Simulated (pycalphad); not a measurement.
CALPHAD calculation (pycalphad, COST 507 light-alloy database (1999)), 1 atm. The database dates from 1999; later assessments differ in places, in temperatures and in the compounds included.

Molar enthalpy of Li-3.33Mg (at.%) in equilibrium (SER reference):

```csv
T (K),H (kJ/mol),phases
600,11.38,LIQUID
580,10.79,LIQUID
560,10.20,LIQUID
540,9.60,LIQUID
520,9.01,LIQUID
500,8.41,LIQUID
490,8.11,LIQUID
480,7.81,LIQUID
460,4.07,BCC_A2
450,3.78,BCC_A2
440,3.48,BCC_A2
420,2.91,BCC_A2
400,2.35,BCC_A2
380,1.81,BCC_A2
360,1.27,BCC_A2
340,0.75,BCC_A2
320,0.24,BCC_A2
300,-0.26,BCC_A2
```

Cooling from 480 K to 460 K, across the freezing range, releases 3.7 kJ/mol, or 497 J/g. The slope is 30 J/(mol K) in the liquid and 30 J/(mol K) just below the solidus, where it includes any heat of precipitation. Liquidus 473 K, solidus 463 K. Changes were sought between steps of 10 K, so a narrower field can be missed.

BCC_A2 is bcc.
